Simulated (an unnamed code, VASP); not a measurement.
# AsN: VASP beside the unnamed code, part 2 of 2

One calculation is typed for both programs; each brings its own data sets. How far apart do they land? Of the first pair: The structure shown is the start of the unnamed-code relaxation below; VASP solves that cell, so the two are compared at the walk's first step.

VASP 6.6.1 and the unnamed code.

So far: The starting structure; the unnamed code: relaxation, RPBE; VASP: single point, RPBE, start cell, pair 1.

## (3) VASP: single point, RPBE, start cell, pair 1 (continued)

Level of this step: RPBE; plane waves and PAW (As, N) (VASP).

Numbers of over 12 decimals in the logs are rounded to 6 here.

OUTCAR, selected parts (step 3):

```text
ion  position               nearest neighbor table
   1  0.667  0.667  0.353-   2 2.10   2 2.10   2 2.10
   2  1.000  0.000  0.312-   1 2.10   1 2.10   1 2.10

  LATTYP: Found a hexagonal cell.
 ALAT       =     3.1569339636
 C/A-ratio  =     8.1976003612

 Subroutine GETGRP returns: Found  6 space group operations
 (whereof  6 operations were pure point group operations)

The static configuration has the point symmetry C_3v.

 Found     10 irreducible k-points:

   k-points           NKPTS =     10   k-points in BZ     NKDIM =     10   number of bands    NBANDS=     11

   dimension x,y,z NGX =    24 NGY =   24 NGZ =  192
   dimension x,y,z NGXF=    48 NGYF=   48 NGZF=  384

   ENCUT  =  520.0 eV  38.22 Ry    6.18 a.u.   5.87  5.87 48.12*2*pi/ulx,y,z

   NELECT =      10.0000    total number of electrons

 k-points in reciprocal lattice and weights: Automatic mesh
   0.00000000  0.00000000  0.00000000       0.016
   0.12500000  0.00000000  0.00000000       0.094
   0.25000000  0.00000000  0.00000000       0.094
   0.37500000  0.00000000  0.00000000       0.094
   0.50000000  0.00000000  0.00000000       0.047
   0.25000000  0.12500000  0.00000000       0.094
   0.37500000  0.12500000  0.00000000       0.188
   0.50000000  0.12500000  0.00000000       0.188
   0.50000000  0.25000000  0.00000000       0.094
  -0.37500000  0.25000000  0.00000000       0.094

 dipolmoment           0.000000      0.000000     -0.106067 electrons x Angstroem

 average (electrostatic) potential at core
       1 -60.0174       2 -73.5019

 E-fermi :  -4.1693

 k-point     1 :       0.0000    0.0000    0.0000
  band No.  band energies     occupation
      1     -21.0580      2.00000
      2     -12.6595      2.00000
      3      -6.1431      2.00000
      4      -6.1431      2.00000
      5      -5.1844      2.00000
      6      -3.4156      0.00000
      7      -0.1147      0.00000
      8       0.2609      0.00000
      9       0.2609      0.00000
     10       0.7139      0.00000
    ...

 k-point     2 :       0.1250    0.0000    0.0000
  band No.  band energies     occupation
      1     -20.8282      2.00000
      2     -12.6475      2.00000
      3      -7.3376      2.00000
      4      -6.4243      2.00000
      5      -5.0916      2.00000
      6      -2.4924      0.00000
      7      -0.4963      0.00000
      8       0.2261      0.00000
      9       0.4525      0.00000
     10       1.0292      0.00000
    ...

 k-point     3 :       0.2500    0.0000    0.0000
  band No.  band energies     occupation
      1     -20.1739      2.00000
      2     -12.9389      2.00000
      3      -8.6858      2.00000
      4      -7.0049      2.00000
      5      -5.0898      2.00000
      6      -2.5447      0.00000
      7      -0.5537      0.00000
      8       0.7195      0.00000
      9       1.1636      0.00000
     10       1.9608      0.00000
    ...

  Total       -3.1596034     -3.1596033     -1.5809141      0.0000000      0.0000000      0.0000000
  in kB      -22.6636205    -22.6636198    -11.3397893      0.0000000      0.0000000      0.0000000
  external PRESSURE =     -18.8890099 kB  Pullay stress =       0.0000000 kB

  energy-cutoff  :      520.00
  volume of cell :      223.36
      direct lattice vectors                 reciprocal lattice vectors
     3.156934000  0.000000000  0.000000000     0.316763037 -0.182883227  0.000000000
     1.578467000  2.733985000  0.000000000     0.000000000  0.365766454  0.000000000
     0.000000000  0.000000000 25.879283000     0.000000000  0.000000000  0.038640947

 POSITION                                       TOTAL-FORCE (eV/Angst)
 -----------------------------------------------------------------------------------
      3.15693      1.82266      9.12664        -0.000000     -0.000000     -1.511234
      3.15693      0.00000      8.08699         0.000000      0.000000      1.511234
 -----------------------------------------------------------------------------------
    total drift:                                0.000000     -0.000278     -0.000013

  FREE ENERGIE OF THE ION-ELECTRON SYSTEM (eV)
  ---------------------------------------------------
  free  energy   TOTEN  =       -10.8599039379 eV

  energy  without entropy=      -10.8599039220  energy(sigma->0) =      -10.85990393

 vacuum level on the upper side and lower side of the slab         0.266         2.489

 total charge
# of ion       s       p       d       tot
------------------------------------------
    1        1.287   1.231   0.075   2.594
    2        1.327   2.183   0.000   3.509
--------------------------------------------------
tot          2.614   3.414   0.075   6.103

[... 3 further parts left out ...]
```

## (4) Differences

Known differences besides the potentials themselves: the unnamed code cuts the interaction across the vacuum, VASP repeats the sheet with a dipole correction (LDIPOL); the data sets hold 20 valence electrons in the unnamed code (on its default PAW (the set named soft_2) files) and 10 in VASP; the cutoff is 420 eV in the unnamed code and 520 eV in VASP; the unnamed code makes its cores anew for this functional, VASP keeps those of its PBE data sets. Total energies have different zeros and are not compared.

Forces (eV/Å; atoms numbered as in POSCAR):

```tsv
atom	unnamed code x, y, z	VASP x, y, z
As1	0.000, 0.000, -1.559	0.000, 0.000, -1.511
N2	0.000, 0.000, 1.559	0.000, 0.000, 1.511
```

The forces differ by 28 meV/Å r.m.s., which is 3.2 % of the r.m.s. force of 0.873 eV/Å (both taken over all components). Where the cell holds vacuum, a pressure given here is an average over it and none of the material.

## (5) What the set-up changes

Further runs change the set-up of one program: the unnamed code's method, potentials or start, or VASP's data sets, cutoff or form of LDA. The table gives that difference for each run.

```tsv
run	r.m.s. force difference (meV/Å)
as above	28
VASP with the data sets As_d and N	12
```

## (6) the unnamed code: relaxation, RPBE

This run makes the geometry at which the two programs are then compared.

The structure compared here is the end of the unnamed-code relaxation.

This is the run of step 2 again, met here at its other cell.

## (7) VASP: single point, RPBE, relaxed cell, pair 2

The same cell, functional, mesh and smearing now go to VASP, with its own data sets.

Contents of INCAR:

```
SYSTEM = AsN
PREC = Accurate
ENCUT = 520
EDIFF = 1E-06
NELM = 120
ISMEAR = -1
SIGMA = 0.05
LREAL = .FALSE.
ALGO = Normal
GGA = RP
NBANDS = 11
LORBIT = 11
LWAVE = .FALSE.
LCHARG = .FALSE.
ISIF = 2
LDIPOL = .TRUE.
IDIPOL = 3
DIPOL = 0.5 0.5 0.333
LVHAR = .TRUE.
LASPH = .TRUE.
GGA_COMPAT = .FALSE.
EFERMI = MIDGAP
NELMDL = -8
```

Contents of POSCAR:

```
AsN
1.0
    2.9888090069     -0.0000000027      0.0000000000
    1.4944045058      2.5883845257      0.0000000000
    0.0000000000      0.0000000000     25.8792834006
As N
1 1
Direct
    0.6666666667      0.6666666667      0.3510535253
    0.0000000000      0.0000000000      0.3140974738
```

Contents of KPOINTS:

```
Automatic mesh
0
Gamma
8 8 1
0 0 0
```

PAW data sets: As and N (PBE family, release 64).

Launch:

```
$ mpirun -np 1 vasp_std
```

Output:

```text
[banner, memory and clock lines left out]
running    1 mpi-ranks, on    1 nodes
[...]
[... a notice as in an earlier step ...]

 LDA part: xc-table for (Slater+PW92), standard interpolation
 POSCAR, INCAR and KPOINTS ok, starting setup
[...]
entering main loop
       N       E                     dE             d eps       ncg     rms          rms(c)
DAV:   1     0.806772733676E+02    0.80677E+02   -0.32948E+03   220   0.622E+02
DAV:   2    -0.107236959318E+01   -0.81750E+02   -0.73461E+02   338   0.111E+02
DAV:   3    -0.123925705256E+02   -0.11320E+02   -0.11238E+02   322   0.593E+01
DAV:   4    -0.127252330272E+02   -0.33266E+00   -0.33176E+00   355   0.105E+01
[...]
DAV:  20    -0.111044642865E+02   -0.10660E-04   -0.73381E-07   301   0.336E-03    0.510E-04
DAV:  21    -0.111044703532E+02   -0.60667E-05   -0.26696E-07   272   0.184E-03    0.421E-04
DAV:  22    -0.111044711772E+02   -0.82400E-06   -0.36409E-08   291   0.759E-04
   1 F= -.11104471E+02 E0= -.11104471E+02  d E =-.924656E-09
```

From OUTCAR (step 7):

```text
  Total        0.0970570      0.0970570      0.0763310      0.0000000     -0.0000000      0.0000000
  in kB        0.7767086      0.7767086      0.6108469      0.0000000     -0.0000000      0.0000000
  external PRESSURE =       0.7214214 kB  Pullay stress =       0.0000000 kB

 POSITION                                       TOTAL-FORCE (eV/Angst)
 -----------------------------------------------------------------------------------
      2.98881      1.72559      9.08501         0.000000      0.000000      0.094619
      0.00000      0.00000      8.12862        -0.000000      0.000000     -0.094619
 -----------------------------------------------------------------------------------
    total drift:                               -0.000000     -0.000000      0.000128

  FREE ENERGIE OF THE ION-ELECTRON SYSTEM (eV)
  ---------------------------------------------------
  free  energy   TOTEN  =       -11.1044711772 eV

  energy  without entropy=      -11.1044711763  energy(sigma->0) =      -11.10447118

[... 1 part as in an earlier step ...]

[... 2 further parts left out ...]
[key lines of the parts left out:]
E-fermi :  -3.9523
```

## (8) Comparison

What differs besides the data sets and the points named for the pairs above, as far as they apply: the data sets hold 20 valence electrons in the unnamed code (on its default PAW (the set named soft_2) files) and 10 in VASP. Total energies have different zeros and are not compared.

The two programs side by side:

```tsv
quantity	unnamed code	VASP	difference
gap on the k mesh (eV)	2.016	1.995	+0.021
```

Forces (eV/Å; atoms numbered as in POSCAR):

```tsv
atom	unnamed code x, y, z	VASP x, y, z
As1	0.000, 0.000, -0.001	0.000, 0.000, 0.095
N2	0.000, 0.000, 0.001	0.000, 0.000, -0.095
```

The forces differ by 55 meV/Å r.m.s., where the r.m.s. force is 0.001 eV/Å in the unnamed code and 0.055 eV/Å in VASP: the atoms lie near their places of rest in the unnamed code, so a percentage would say little (all taken over all components). A gap on the mesh is an upper bound, since the band edges may lie between its points. Where the cell holds vacuum, a pressure given here is an average over it and none of the material.

## (9) What came out

```yaml
r_m_s_force_difference_single_point_rpbe_start_cell_pair_1: 3.2 % of the r.m.s. force
r_m_s_force_difference_single_point_rpbe_relaxed_cell_pair_2: 55 meV/Å
```

In words: The r.m.s. force difference is 55 meV/Å (single point, RPBE, relaxed cell, pair 2), beyond the 12 meV/Å picked in this series as the mark of a large difference. The data sets hold unlike numbers of valence electrons (20 in the unnamed code and 10 in VASP), so part of the differences may come from the potentials. Single point, RPBE, start cell, pair 1, VASP with the data sets As_d and N: r.m.s. force difference goes from 28 to 12 meV/Å. What causes the difference of the single point, RPBE, relaxed cell, pair 2 pair stays open here. How closely two codes agree says nothing of how well the functional describes the real material.

[Lines on the potential files, build, host, timing and source positions are cut from VASP's logs without a mark.]

[Logs are printed without paths, hosts, clocks, repeated set-up lines and the standing remarks that a program may print on its own settings, such as how far it seeks lower states.]

[Hosts, paths, dates, database ids (printed as entryN), source tags and the programs' standing remarks are cut or masked in the printed files.]

[VASP runs that did not converge can be left out without a line of their own.]
